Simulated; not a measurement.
# A single-molecule junction: meta diethynylbenzene with thiolate ends, between Au (111) faces with adatoms

Wanted: the relaxed junction, T(E), conductance and thermopower.

Calculated with an electronic-structure code; DFT PBE, plane waves, PAW; relaxation of a junction, electrodes held but for their tips, in the first sound run; inputs show where later runs differ.

### Step 1. The starting structure

The cell holds 90 atoms: 74 Au, 2 S, 10 C and 4 H. Its edges and angles: a = 8.825 Å, b = 8.825 Å, c = 32.184 Å, α = 90.0°, β = 90.0°, γ = 60.0°. Electrodes: Au (111) 3x3 face with an adatom; the apex atoms were set 10.904 Å apart; the free molecule is SC#Cc1cccc(C#CS)c1. Regions: lower lead, 37 atoms (37 Au); bridge, 16 atoms (2 S, 10 C and 4 H); upper lead, 37 atoms (37 Au). The structure is stacked along c, and the current runs across the ab planes.

### Step 2. Relaxation of the scattering region

The bridge and the electrodes' tips relax, while 72 atoms stay at the lead's spacing, so that the ends still repeat as a lead.

Contents of input.yaml:

```yaml
crystal:
  lattice:
    - [8.8246926292, 0.0, 0.0]
    - [4.4123463146, 7.6424079975, 0.0]
    - [0.0, 0.0, 32.1840267636]
  atoms:
    - { symbol: Au, position: [0.722222222, 0.722222222, 0.0] }
    - { symbol: Au, position: [0.722222222, 0.055555556, 0.0] }
    - { symbol: Au, position: [0.722222222, 0.388888889, 0.0] }
    - { symbol: Au, position: [0.055555556, 0.722222222, 0.0] }
    - { symbol: Au, position: [0.055555556, 0.055555556, 0.0] }
    - { symbol: Au, position: [0.055555556, 0.388888889, 0.0] }
    - { symbol: Au, position: [0.388888889, 0.722222222, 0.0] }
    - { symbol: Au, position: [0.388888889, 0.055555556, 0.0] }
    - { symbol: Au, position: [0.388888889, 0.388888889, 0.0] }
    - { symbol: Au, position: [0.833333333, 0.833333333, 0.074626371] }
    - { symbol: Au, position: [0.833333333, 0.166666667, 0.074626371] }
    - { symbol: Au, position: [0.833333333, 0.5, 0.074626371] }
    - { symbol: Au, position: [0.166666667, 0.833333333, 0.074626371] }
    - { symbol: Au, position: [0.166666667, 0.166666667, 0.074626371] }
    - { symbol: Au, position: [0.166666667, 0.5, 0.074626371] }
    - { symbol: Au, position: [0.5, 0.833333333, 0.074626371] }
    - { symbol: Au, position: [0.5, 0.166666667, 0.074626371] }
    - { symbol: Au, position: [0.5, 0.5, 0.074626371] }
    - { symbol: Au, position: [0.944444444, 0.944444444, 0.149252742] }
    - { symbol: Au, position: [0.944444444, 0.277777778, 0.149252742] }
    - { symbol: Au, position: [0.944444444, 0.611111111, 0.149252742] }
    - { symbol: Au, position: [0.277777778, 0.944444444, 0.149252742] }
    - { symbol: Au, position: [0.277777778, 0.277777778, 0.149252742] }
    - { symbol: Au, position: [0.277777778, 0.611111111, 0.149252742] }
    - { symbol: Au, position: [0.611111111, 0.944444444, 0.149252742] }
    - { symbol: Au, position: [0.611111111, 0.277777778, 0.149252742] }
    - { symbol: Au, position: [0.611111111, 0.611111111, 0.149252742] }
    - { symbol: Au, position: [0.055555556, 0.055555556, 0.223879113] }
    - { symbol: Au, position: [0.055555556, 0.388888889, 0.223879113] }
    - { symbol: Au, position: [0.055555556, 0.722222222, 0.223879113] }
    - { symbol: Au, position: [0.388888889, 0.055555556, 0.223879113] }
    - { symbol: Au, position: [0.388888889, 0.388888889, 0.223879113] }
    - { symbol: Au, position: [0.388888889, 0.722222222, 0.223879113] }
    - { symbol: Au, position: [0.722222222, 0.055555556, 0.223879113] }
    - { symbol: Au, position: [0.722222222, 0.388888889, 0.223879113] }
    - { symbol: Au, position: [0.722222222, 0.722222222, 0.223879113] }
    - { symbol: Au, position: [0.5, 0.5, 0.293281638] }
    - { symbol: S, position: [0.702008732, 0.233031815, 0.32243298] }
    - { symbol: C, position: [0.758169682, 0.311724668, 0.363903349] }
    - { symbol: C, position: [0.798000748, 0.367817223, 0.393359371] }
    - { symbol: C, position: [0.845489019, 0.434652953, 0.428445838] }
    - { symbol: C, position: [0.003814544, 0.434670391, 0.428484593] }
    - { symbol: C, position: [0.050270117, 0.500004211, 0.462687014] }
    - { symbol: C, position: [0.938479433, 0.565336818, 0.49688924] }
    - { symbol: C, position: [0.7801377, 0.565351824, 0.496927602] }
    - { symbol: C, position: [0.733551409, 0.500001786, 0.462686621] }
    - { symbol: C, position: [0.665812415, 0.632186277, 0.53201387] }
    - { symbol: C, position: [0.569887645, 0.688277841, 0.561469715] }
    - { symbol: S, position: [0.435032243, 0.766969261, 0.602939832] }
    - { symbol: H, position: [0.091728499, 0.383935304, 0.401968194] }
    - { symbol: H, position: [0.173465384, 0.500005121, 0.462687168] }
    - { symbol: H, position: [0.975656364, 0.616072808, 0.523405797] }
    - { symbol: H, position: [0.610281238, 0.500000824, 0.462686471] }
    - { symbol: Au, position: [0.5, 0.5, 0.632091991] }
    - { symbol: Au, position: [0.277777778, 0.277777778, 0.701494516] }
    - { symbol: Au, position: [0.277777778, 0.611111111, 0.701494516] }
    - { symbol: Au, position: [0.277777778, 0.944444444, 0.701494516] }
    - { symbol: Au, position: [0.611111111, 0.277777778, 0.701494516] }
    - { symbol: Au, position: [0.611111111, 0.611111111, 0.701494516] }
    - { symbol: Au, position: [0.611111111, 0.944444444, 0.701494516] }
    - { symbol: Au, position: [0.944444444, 0.277777778, 0.701494516] }
    - { symbol: Au, position: [0.944444444, 0.611111111, 0.701494516] }
    - { symbol: Au, position: [0.944444444, 0.944444444, 0.701494516] }
    - { symbol: Au, position: [0.388888889, 0.388888889, 0.776120887] }
    - { symbol: Au, position: [0.388888889, 0.722222222, 0.776120887] }
    - { symbol: Au, position: [0.388888889, 0.055555556, 0.776120887] }
    - { symbol: Au, position: [0.722222222, 0.388888889, 0.776120887] }
    - { symbol: Au, position: [0.722222222, 0.722222222, 0.776120887] }
    - { symbol: Au, position: [0.722222222, 0.055555556, 0.776120887] }
    - { symbol: Au, position: [0.055555556, 0.388888889, 0.776120887] }
    - { symbol: Au, position: [0.055555556, 0.722222222, 0.776120887] }
    - { symbol: Au, position: [0.055555556, 0.055555556, 0.776120887] }
    - { symbol: Au, position: [0.5, 0.5, 0.850747258] }
    - { symbol: Au, position: [0.5, 0.833333333, 0.850747258] }
    - { symbol: Au, position: [0.5, 0.166666667, 0.850747258] }
    - { symbol: Au, position: [0.833333333, 0.5, 0.850747258] }
    - { symbol: Au, position: [0.833333333, 0.833333333, 0.850747258] }
    - { symbol: Au, position: [0.833333333, 0.166666667, 0.850747258] }
    - { symbol: Au, position: [0.166666667, 0.5, 0.850747258] }
    - { symbol: Au, position: [0.166666667, 0.833333333, 0.850747258] }
    - { symbol: Au, position: [0.166666667, 0.166666667, 0.850747258] }
    - { symbol: Au, position: [0.611111111, 0.611111111, 0.925373629] }
    - { symbol: Au, position: [0.611111111, 0.944444444, 0.925373629] }
    - { symbol: Au, position: [0.611111111, 0.277777778, 0.925373629] }
    - { symbol: Au, position: [0.944444444, 0.611111111, 0.925373629] }
    - { symbol: Au, position: [0.944444444, 0.944444444, 0.925373629] }
    - { symbol: Au, position: [0.944444444, 0.277777778, 0.925373629] }
    - { symbol: Au, position: [0.277777778, 0.611111111, 0.925373629] }
    - { symbol: Au, position: [0.277777778, 0.944444444, 0.925373629] }
    - { symbol: Au, position: [0.277777778, 0.277777778, 0.925373629] }
kpoints:
  mp_grid: { grid: [2, 2, 1] }
scf:
  occupations: { method: fermi_dirac, width: 0.1 }
hamiltonian:
  xc: pbe
relax:
  constraints:
    - { sites: [0, 1, 2, 3, 4, 5, 6, 7, 8, 9, 10, 11, 12, 13, 14, 15, 16, 17, 18, 19, 20, 21, 22, 23, 24, 25, 26, 27, 28, 29, 30, 31, 32, 33, 34, 35, 54, 55, 56, 57, 58, 59, 60, 61, 62, 63, 64, 65, 66, 67, 68, 69, 70, 71, 72, 73, 74, 75, 76, 77, 78, 79, 80, 81, 82, 83, 84, 85, 86, 87, 88, 89] }
  f_tol: 0.05
  max_steps: 35
```

Started as:

```
dft run input.yaml --threads 16 --pin off --max-ram 61440MiB --backend cuda --events-out ev --progress --plain --runs-dir out
```

Numbers of over 12 decimals in the logs are rounded to 6 here.

Output:

```text
Warning: the atoms were moved onto the symmetric positions of the space group found under crystal.symmetry.tolerance 1.0e-5 (fractional; no operation is sought that the atoms, as they stand in a round, miss by more than twice it, and no atom is moved by as much as it), and the run uses the moved positions. Before a round's move an operation carried an atom to 7.55e-5 Å from where it should land, the largest such dist [...]
[...]
SCF 1 converged in 9 iterations: F = -977413.336245 eV  dr2 = 1.18e-5
[...]
SCF 2 converged in 6 iterations: F = -977413.559090 eV  dr2 = 3.04e-5
[...]
SCF 3 converged in 6 iterations: F = -977413.692447 eV  dr2 = 1.66e-5
[...]
SCF 4 converged in 6 iterations: F = -977413.771788 eV  dr2 = 7.97e-6
[...]
SCF 5 converged in 5 iterations: F = -977413.798118 eV  dr2 = 2.00e-5
[...]
SCF 6 converged in 5 iterations: F = -977413.843696 eV  dr2 = 2.25e-5
[...]
SCF 7 converged in 5 iterations: F = -977413.866781 eV  dr2 = 2.24e-5
[...]
SCF 8 converged in 5 iterations: F = -977413.877255 eV  dr2 = 8.64e-6
[...]
SCF 9 converged in 6 iterations: F = -977413.885280 eV  dr2 = 2.24e-5
[...]
SCF 10 converged in 7 iterations: F = -977413.888963 eV  dr2 = 3.49e-6
[...]
SCF 11 converged in 9 iterations: F = -977413.890333 eV  dr2 = 2.66e-8
[...]
SCF converged after 9 iterations
[...]
- { symbol: Au, position: [0.055556, 0.722222222, 0.2238790977] }
    - { symbol: Au, position: [0.388889, 0.055556, 0.2238790977] }
    - { symbol: Au, position: [0.388889, 0.388889, 0.2238790977] }
    - { symbol: Au, position: [0.388889, 0.722222222, 0.2238790977] }
    - { symbol: Au, position: [0.722222, 0.055556, 0.2238790977] }
    - { symbol: Au, position: [0.722222, 0.388889, 0.2238790977] }
    - { symbol: Au, position: [0.722222, 0.722222222, 0.2238790977] }
    - { symbol: Au, position: [0.501013, 0.502496, 0.290866] }
    - { symbol: S, position: [0.583005, 0.322369, 0.348646] }
    - { symbol: C, position: [0.723169, 0.363354, 0.373059] }
    - { symbol: C, position: [0.826786, 0.387921, 0.393730] }
    - { symbol: C, position: [0.893177, 0.442070, 0.427099] }
    - { symbol: C, position: [0.052976, 0.442388, 0.427405] }
    - { symbol: C, position: [0.101546, 0.500000, 0.4626867992] }
    - { symbol: C, position: [0.995364, 0.557612, 0.497968] }
    - { symbol: C, position: [0.835247, 0.557930, 0.498274] }
    - { symbol: C, position: [0.786723, 0.500000, 0.4626867992] }
    - { symbol: C, position: [0.714707, 0.612079, 0.531643] }
    - { symbol: C, position: [0.586523, 0.636646, 0.552315] }
    - { symbol: S, position: [0.405374, 0.677631, 0.576728] }
    - { symbol: H, position: [0.137544, 0.397541, 0.400155] }
    - { symbol: H, position: [0.225074, 0.500000, 0.4626867992] }
    - { symbol: H, position: [1.035086, 0.602459, 0.525219] }
    - { symbol: H, position: [0.663457, 0.500000, 0.4626867992] }
    - { symbol: Au, position: [0.503510, 0.497504, 0.634507] }
    - { symbol: Au, position: [0.277778, 0.277777778, 0.701495] }
    - { symbol: Au, position: [0.277778, 0.611111111, 0.701495] }
    - { symbol: Au, position: [0.277778, 0.944444, 0.701495] }
    - { symbol: Au, position: [0.611111, 0.277777778, 0.701495] }
    - { symbol: Au, position: [0.611111111, 0.611111111, 0.701495] }
    - { symbol: Au, position: [0.611111, 0.944444, 0.701495] }
    - { symbol: Au, position: [0.944444, 0.277777778, 0.701495] }
    - { symbol: Au, position: [0.944444, 0.611111111, 0.701495] }
    - { symbol: Au, position: [0.944444, 0.944444, 0.701495] }
    - { symbol: Au, position: [0.388889, 0.388889, 0.7761208717] }
    - { symbol: Au, position: [0.388889, 0.722222222, 0.7761208717] }
    - { symbol: Au, position: [0.388889, 0.055556, 0.7761208717] }
    - { symbol: Au, position: [0.722222, 0.388889, 0.7761208717] }
    - { symbol: Au, position: [0.722222, 0.722222222, 0.7761208717] }
    - { symbol: Au, position: [0.722222, 0.055556, 0.7761208717] }
    - { symbol: Au, position: [0.055556, 0.388889, 0.7761208717] }
    - { symbol: Au, position: [0.055556, 0.722222222, 0.7761208717] }
    - { symbol: Au, position: [0.055556, 0.055556, 0.7761208717] }
    - { symbol: Au, position: [0.500000, 0.500000, 0.8507472427] }
    - { symbol: Au, position: [0.500000, 0.833333, 0.8507472427] }
    - { symbol: Au, position: [0.500000, 0.166667, 0.8507472427] }
    - { symbol: Au, position: [0.833333, 0.500000, 0.8507472427] }
    - { symbol: Au, position: [0.8333333335, 0.833333, 0.8507472427] }
    - { symbol: Au, position: [0.833333, 0.166667, 0.8507472427] }
    - { symbol: Au, position: [0.166667, 0.500000, 0.8507472427] }
    - { symbol: Au, position: [0.166667, 0.833333, 0.8507472427] }
    - { symbol: Au, position: [0.166667, 0.166667, 0.8507472427] }
    - { symbol: Au, position: [0.611111111, 0.611111111, 0.9253736137] }
    - { symbol: Au, position: [0.611111, 0.944444, 0.9253736137] }
    - { symbol: Au, position: [0.611111, 0.277777778, 0.9253736137] }
    - { symbol: Au, position: [0.944444, 0.611111111, 0.9253736137] }
    - { symbol: Au, position: [0.944444, 0.944444, 0.9253736137] }
    - { symbol: Au, position: [0.944444, 0.277777778, 0.9253736137] }
    - { symbol: Au, position: [0.277778, 0.611111111, 0.9253736137] }
    - { symbol: Au, position: [0.277778, 0.944444, 0.9253736137] }
    - { symbol: Au, position: [0.277778, 0.277777778, 0.9253736137] }
```

Wall time 18 s (1 × NVIDIA GB200 with 16 threads of Arm Neoverse V2, shared host); peak memory 1.8 GiB.

The steps of the relaxation:

| step | energy less that of the first step (eV) | largest force component (eV/Å) |
| --- | --- | --- |
| 1 | 0.0000 | 2.5842 |
| 2 | -0.2228 | 0.7871 |
| 3 | -0.3562 | 0.4119 |
| 4 | -0.4355 | 0.3110 |
| 5 | -0.4619 | 0.2517 |
| 6 | -0.5075 | 0.1961 |
| 7 | -0.5305 | 0.2952 |
| 8 | -0.5410 | 0.2190 |
| 9 | -0.5490 | 0.1273 |
| 10 | -0.5527 | 0.0714 |
| 11 | -0.5541 | 0.0333 |

The atoms that moved most (Å):

| atom | dx | dy | dz | length |
| --- | --- | --- | --- | --- |
| S38 | -0.656 | 0.683 | 0.844 | 1.268 |
| S49 | -0.656 | -0.683 | -0.844 | 1.268 |
| C39 | -0.081 | 0.395 | 0.295 | 0.499 |
| C48 | -0.081 | -0.395 | -0.295 | 0.499 |
| H52 | 0.464 | -0.104 | 0.058 | 0.479 |
| H50 | 0.464 | 0.104 | -0.058 | 0.479 |
| C44 | 0.468 | -0.059 | 0.035 | 0.473 |
| C42 | 0.468 | 0.059 | -0.035 | 0.473 |

Numbers from this step:

```yaml
energy_at_zero_smearing: -977413.2268 eV
```

The largest force component on a free atom ends at 0.033 eV/Å, under the limit of 0.05. The apex atoms end 11.06 Å apart, and their nearest bridge atoms lie at 2.31 Å (Au–S) and 2.31 Å (Au–S).

[end of part 1 of 3]

[Logs are printed without paths, hosts, clocks, repeated set-up lines and the standing remarks that a program may print on its own settings, such as how far it seeks lower states.]

[Hosts, paths, dates, database ids (printed as entryN), source tags and the programs' standing remarks are cut or masked in the printed files.]
